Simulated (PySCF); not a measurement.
Gas-phase reaction: 3 In(CH3)3.NH3 + C3H6 (cyclic) = 3 In(CH3)2NH2 + 3 C2H6

Energies from PySCF, thermal terms from the rigid-rotor harmonic-oscillator model, ideal gas at 1 bar. † marks an energy on the PBE0/def2-TZVP geometry and frequencies; other levels use their own. MP2 freezes the core. All species are closed-shell singlets. In: scalar-relativistic def2 core potential, no spin-orbit coupling. Adducts (In(CH3)3.NH3) have no counterpoise correction, and HF, PBE, BLYP, B3LYP and PBE0 lack dispersion. Methyl groups turn as free rotors in In(CH3)2NH2. In(CH3)3.NH3, In(CH3)2NH2: computed as isolated molecules; such fragments, hydroxides, amides, oligomers or adducts are transient or little studied in the gas. MP2 isn't extrapolated to the basis-set limit; its ΔH°(298 K) is -13.8 kJ in def2-SVP and -30.0 kJ in def2-TZVPP. The harmonic model lacks anharmonicity and excited electronic states, which grow with temperature; levels with a mode under 35 cm⁻¹ are left out. Internal rotation in C2H6 is treated as a harmonic vibration of one conformer, which makes the entropy rough. Soft modes under 120 cm⁻¹ make the harmonic entropy rough for In(CH3)3.NH3, In(CH3)2NH2.

ΔH° and ΔS° at 298 K: M06-2X/def2-TZVP† -38 kJ, 207 J/K; MP2/def2-SVP† -14 kJ, 207 J/K; PBE/def2-TZVP† -77 kJ, 207 J/K; PBE0/def2-TZVP -65 kJ, 207 J/K; r2SCAN/def2-TZVP† -55 kJ, 207 J/K.

Problem. With the heat capacities included, give log10 K (1 bar) at 800, 1600, 1800, 2000, 2500 K from M06-2X/def2-TZVP†, MP2/def2-SVP†, PBE/def2-TZVP†, PBE0/def2-TZVP, r2SCAN/def2-TZVP†.

Solution. 
| T (K) | M06-2X/def2-TZVP† | MP2/def2-SVP† | PBE/def2-TZVP† | PBE0/def2-TZVP | r2SCAN/def2-TZVP† |
|---|---|---|---|---|---|
| 800 | 12.0 | 10.4 | 14.5 | 13.8 | 13.2 |
| 1600 | 9.1 | 8.3 | 10.3 | 9.9 | 9.6 |
| 1800 | 8.6 | 7.9 | 9.7 | 9.4 | 9.1 |
| 2000 | 8.2 | 7.6 | 9.2 | 8.9 | 8.6 |
| 2500 | 7.4 | 6.9 | 8.2 | 7.9 | 7.7 |
